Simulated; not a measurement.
# N on Rh(111): change of the work function, part 4 of 4

How does N on the fcc site change the work function of Rh(111) as the layer fills?

Plane-wave DFT, PBE, built-in PAW.

So far, work function, upper face (eV): step 2 (the clean slab) 5.17; step 3 (37 atoms, coverage 0.111 ML, cell 3x3) 5.37; step 4 (17 atoms, coverage 0.25 ML, cell 2x2) 5.63.

**5. Adsorbate added, k-mesh 6×6×1, coverage 0.5 ML (continued)**

The steps of the relaxation:

| step | energy less that of the first step (eV) | largest force component (eV/Å) |
| --- | --- | --- |
| 1 | 0.0000 | 4.1607 |
| 2 | -1.9650 | 1.9492 |
| 3 | -2.2706 | 0.8780 |
| 4 | -2.3061 | 0.4229 |
| 5 | -2.3321 | 0.1875 |
| 6 | -2.3461 | 0.0202 |
| 7 | -2.3467 | 0.0096 |

The run keeps the 4 symmetry operations that it works with, so distortions that break them were not tested.

The atoms that moved most (Å):

| atom | dx | dy | dz | length |
| --- | --- | --- | --- | --- |
| Rh4 | 0.000 | -0.180 | 0.231 | 0.293 |
| Rh12 | 0.000 | -0.180 | 0.231 | 0.293 |
| N18 | 0.000 | 0.002 | -0.268 | 0.268 |
| N17 | 0.000 | 0.002 | -0.268 | 0.268 |
| Rh16 | 0.000 | -0.141 | 0.084 | 0.164 |
| Rh8 | 0.000 | -0.141 | 0.084 | 0.164 |
| Rh3 | 0.000 | -0.006 | -0.027 | 0.028 |
| Rh11 | 0.000 | -0.006 | -0.027 | 0.028 |

Final coordinates:

```xyz
18
Lattice="5.3740 0.0000 0.0000 2.6870 4.6540 0.0000 0.0000 0.0000 26.1251" Properties=species:S:1:pos:R:3
Rh    0.0000    0.0000    9.0000
Rh    1.3435    0.7757   11.1939
Rh    2.6870    1.5449   13.3570
Rh    0.0000   -0.1798   15.8045
Rh    1.3435    2.3270    9.0000
Rh    2.6870    3.1027   11.1939
Rh    4.0305    3.8761   13.3974
Rh    1.3435    2.1856   15.6576
Rh    2.6870    0.0000    9.0000
Rh    4.0305    0.7757   11.1939
Rh    5.3740    1.5449   13.3570
Rh    2.6870   -0.1798   15.8045
Rh    4.0305    2.3270    9.0000
Rh    5.3740    3.1027   11.1939
Rh    6.7175    3.8761   13.3974
Rh    4.0305    2.1856   15.6576
N     1.3435    0.7776   16.8567
N     4.0305    0.7776   16.8567
```

The relaxation took 7 steps and lowered the energy by 2.3 eV; the largest force on the free atoms ends at 0.0096 eV/Å.

The covered face has 6.16 eV, +0.99 eV against the clean one; the bare back face has moved by -0.04 eV, a measure of how thin the slab is.

**6. The covered slab, k-mesh 12×12×1, coverage 1 ML**

System of this step: Rh4N (N/Rh(111)). The cell holds 5 atoms: 4 Rh and 1 N. Cell: a = 2.687 Å, b = 2.687 Å, c = 26.125 Å, α = 90.0°, β = 90.0°, γ = 60.0°. Vacuum lies along c.

Another coverage, to see how the dipoles act on each other as their distance changes.

File input.yaml:

```yaml
crystal:
  lattice:
    - [2.6870057685, 0.0, 0.0]
    - [1.3435028843, 2.3270152556, 0.0]
    - [0.0, 0.0, 26.1251101025]
  atoms:
    - { symbol: Rh, position: [0.0, 0.0, 0.3444961558] }
    - { symbol: Rh, position: [0.3333333333, 0.3333333333, 0.4284740228] }
    - { symbol: Rh, position: [0.6666666667, 0.6666666667, 0.5123074314] }
    - { symbol: Rh, position: [0.0, 0.0, 0.5961242043] }
    - { symbol: "N", position: [0.3333333333, 0.3333333333, 0.6555038442] }
kpoints:
  mp_grid: { grid: [12, 12, 1] }
hamiltonian:
  xc: pbe
scf:
  occupations: { method: fermi_dirac, width: 0.1 }
  convergence: { dr2_threshold: 1.0e-08 }
efield:
  axis: 3
  dipole_correction: true
  ramp_position: 0.97
  ramp_width: 0.06
relax:
  f_tol: 0.02
  max_steps: 60
  constraints: [{ sites: [0, 1] }]
output:
  write_potential: true
  write_density: true
  volumetric_format: npy
```

Run with:

```console
$ dft run input.yaml --threads 4 --pin off --max-ram 16384MiB --backend cpu --events-out ev --progress --plain --runs-dir out
```

Numbers of over 12 decimals in the logs are rounded to 6 here.

The program printed:

```text
[...]
Crystal: 5 atoms, lattice volume = 163.353 Å³
Basis set: ecut = 420 eV, 3237 PW (Γ), exchange–correlation on 36×36×360 points (8 copies of the dense FFT grid, shifted against one another)
Bands: 44, of which v1, the nominal top of the filled ones, is band 37 counted from 1 (36 counted from 0)
Symmetry: 6 space group operations
[...]
--- Relaxed structure (5 steps of the walk, 5 accepted, 0 SCFs on fresh bases) ---
  F+E_penalty+E_count = -25992.87243461 eV   max|allowed force component| = 9.828e-3 eV/Å
  atoms:
[...]
- { symbol: Rh, position: [0.333333, 0.333333, 0.428474] }
    - { symbol: Rh, position: [0.666667, 0.666667, 0.512168] }
[...]
- { symbol: N, position: [0.333333, 0.333333, 0.649779] }
[key lines of the parts left out:]
SCF converged after 8 iterations
Free energy (F): -25992.872435 eV
Fermi energy:    4.017851 eV
Dipole field:    D = -0.085576 V/Å  (p = -0.077253 e·Å, saw-weighted, corrected)
Work function:   Φ+ = 7.3762 eV   Φ− = 5.1405 eV
```

Wall time 19 s (4 threads of Arm Neoverse V1, shared host); peak memory 0.49 GiB; 73 s of CPU time.

The steps of the relaxation:

| step | energy less that of the first step (eV) | largest force component (eV/Å) |
| --- | --- | --- |
| 1 | 0.0000 | 4.7785 |
| 2 | -0.8326 | 1.5427 |
| 3 | -0.8897 | 0.5852 |
| 4 | -0.9027 | 0.2287 |
| 5 | -0.9045 | 0.0098 |

The run keeps the 6 symmetry operations that it works with, so distortions that break them were not tested.

The atoms that moved most (Å):

| atom | dx | dy | dz | length |
| --- | --- | --- | --- | --- |
| Rh4 | 0.000 | 0.000 | 0.198 | 0.198 |
| N5 | 0.000 | 0.000 | -0.150 | 0.150 |

The relaxed structure:

```cif
data_structure
_symmetry_space_group_name_H-M 'P 1'
_symmetry_Int_Tables_number 1
_cell_length_a 2.6870
_cell_length_b 2.6870
_cell_length_c 26.1251
_cell_angle_alpha 90.000
_cell_angle_beta 90.000
_cell_angle_gamma 60.000
_cell_volume 163.35
loop_
_atom_site_label
_atom_site_type_symbol
_atom_site_fract_x
_atom_site_fract_y
_atom_site_fract_z
_atom_site_occupancy
Rh1 Rh 0.00000 0.00000 0.34450 1
Rh2 Rh 0.33333 0.33333 0.42847 1
Rh3 Rh 0.66667 0.66667 0.51217 1
Rh4 Rh 0.00000 0.00000 0.60369 1
N5 N 0.33333 0.33333 0.64978 1
```

Running mean over 2.194 Å of the planar mean; the ramp of the sawtooth is left out. The electron's electrostatic potential energy less the Fermi level by z:

| z (Å) | electron's electrostatic potential energy less the Fermi level (eV) |
| --- | --- |
| 3.5 | 5.14 |
| 4.0 | 5.14 |
| 4.5 | 5.14 |
| 5.0 | 5.14 |
| 5.5 | 5.12 |
| 6.0 | 5.07 |
| 6.5 | 4.88 |
| 7.0 | 4.13 |
| 7.5 | 0.938 |
| 8.0 | -5.59 |
| 8.5 | -11.0 |
| 9.0 | -12.7 |
| 9.5 | -13.0 |
| 10.0 | -13.1 |
| 10.5 | -13.1 |
| 11.0 | -13.2 |
| 11.5 | -13.3 |
| 12.0 | -13.3 |
| 12.5 | -13.2 |
| 13.0 | -13.1 |
| 13.5 | -12.9 |
| 14.0 | -11.8 |
| 14.5 | -10.8 |
| 15.0 | -11.8 |
| 15.5 | -14.1 |
| 16.0 | -16.3 |
| 16.5 | -14.4 |
| 17.0 | -7.36 |
| 17.5 | -1.11 |
| 18.0 | 3.11 |
| 18.5 | 6.30 |
| 19.0 | 7.21 |
| 19.5 | 7.35 |
| 20.0 | 7.37 |
| 20.5 | 7.37 |
| 21.0 | 7.38 |
| 21.5 | 7.38 |
| 22.0 | 7.38 |
| 22.5 | 7.38 |
| 23.0 | 7.38 |

The relaxation took 5 steps and lowered the energy by 0.90 eV; the largest force on the free atoms ends at 0.0098 eV/Å.

The covered face has 7.38 eV, +2.21 eV against the clean one; the bare back face has moved by -0.03 eV, a measure of how thin the slab is.

**7. Work function against coverage**

This step: plane-wave DFT, PBE, built-in PAW; work function against coverage.

The runs are now put side by side.

Numbers from this step:

* work function of the clean face: 5.167 eV
* largest change of the work function: 2.209 eV

Table of work function of the covered face by coverage:

| coverage (adsorbates/nm²) | work function of the covered face (eV) |
| --- | --- |
| 0.00 | 5.17 |
| 1.78 | 5.37 |
| 4.00 | 5.63 |
| 8.00 | 6.16 |
| 15.99 | 7.38 |

The dipole per adsorbate comes from the change of the cell's dipole. Coverage, by row:

| coverage (1/nm²) | coverage (ML) | work function (eV) | change (eV) | dipole per adsorbate, positive end outwards (debye) | mean height of the added atoms over the highest substrate atom (Å) |
| --- | --- | --- | --- | --- | --- |
| 1.777 | 0.1111 | 5.368 | 0.201 | -0.328 | 1.065 |
| 3.998 | 0.25 | 5.627 | 0.4593 | -0.32 | 1.056 |
| 7.997 | 0.5 | 6.156 | 0.9888 | -0.341 | 1.052 |
| 15.99 | 1 | 7.376 | 2.209 | -0.371 | 1.204 |

**8. What came out**

| Property | Result |
| --- | --- |
| work function of the clean face | 5.17 eV |
| work function at 0.11 ML | 5.37 eV |
| work function at 0.25 ML | 5.63 eV |
| work function at 0.5 ML | 6.16 eV |
| work function at 1 ML | 7.38 eV |
| dipole per adsorbate at 0.11 ML, positive end outwards | -0.33 D |

N raises the work function of Rh(111) at the lowest coverage, by 0.20 eV: the adsorbate layer has its negative end outwards. The slab has 4 layers, at the tabulated experimental lattice constant, one starting site was run, and quantum-size effects of a slab this thin can reach one or two tenths of an eV.

[Logs are printed without paths, hosts, clocks, repeated set-up lines and the standing remarks that a program may print on its own settings, such as how far it seeks lower states.]

[Hosts, paths, dates, database ids (printed as entryN), source tags and the programs' standing remarks are cut or masked in the printed files.]

[Maps of the electrostatic potential energy from the program leave out the sawtooth potential of an applied field or a dipole correction, so their vacuum need not be flat; planar profiles and work functions include it.]
